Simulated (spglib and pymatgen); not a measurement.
Total pair distribution g(r) of the ideal crystal, all pairs weighted alike, broadened by a Gaussian of σ = 0.08 Å:

(r (Å), g(r)): (1.5, 0.00); (1.6, 0.04); (1.7, 0.52); (1.8, 1.36); (1.9, 1.01); (2.0, 1.09); (2.1, 0.89); (2.2, 0.83); (2.3, 0.73); (2.4, 0.16); (2.5, 0.03); (2.6, 0.36); (2.7, 1.38); (2.8, 2.67); (2.9, 3.25); (3.0, 1.16); (3.1, 0.56); (3.2, 0.87); (3.3, 0.37); (3.4, 0.59); (3.5, 1.86); (3.6, 1.39); (3.7, 0.29); (3.8, 0.03); (3.9, 0.17); (4.0, 1.14); (4.1, 1.65); (4.2, 0.51); (4.3, 0.17); (4.4, 0.87); (4.5, 1.71); (4.6, 1.67); (4.7, 1.45); (4.8, 1.76); (4.9, 1.50); (5.0, 1.64); (5.1, 1.54); (5.2, 0.88); (5.3, 0.19); (5.4, 0.02); (5.5, 0.12); (5.6, 0.45); (5.7, 1.13); (5.8, 1.38); (5.9, 0.82); (6.0, 0.91)

### Question
Which structure gives this pair distribution?
(A) Ba4Yb(CuO3)3, Pm-3n (No. 223), a = b = c = 8.1497 Å, α = β = γ = 90.00°
(B) Ba5Yb8Ni4O21, I4/m (No. 87), a = b = 13.5203 Å, c = 5.6587 Å, α = β = γ = 90.00°
(C) Ba2La(CuO2)3, P4/mmm (No. 123), a = b = 3.9538 Å, c = 12.0517 Å, α = β = γ = 90.00°
(D) Ba5Yb8Zn4O21, I4/m (No. 87), a = b = 13.8452 Å, c = 5.6760 Å, α = β = γ = 90.00°

### Answer
A, Ba4Yb(CuO3)3, Pm-3n (No. 223), a = b = c = 8.1497 Å, α = β = γ = 90.00°

Other candidates: Ba2La(CuO2)3, DFT-relaxed, Materials Project mp-1228413; Ba5Yb8Ni4O21, DFT-relaxed, Materials Project mp-541580; Ba5Yb8Zn4O21, DFT-relaxed, Materials Project mp-18204.

Coordinates from mp-653337 of the Materials Project (computed, not measured). Analysis: spglib and pymatgen, 0.01 Å.
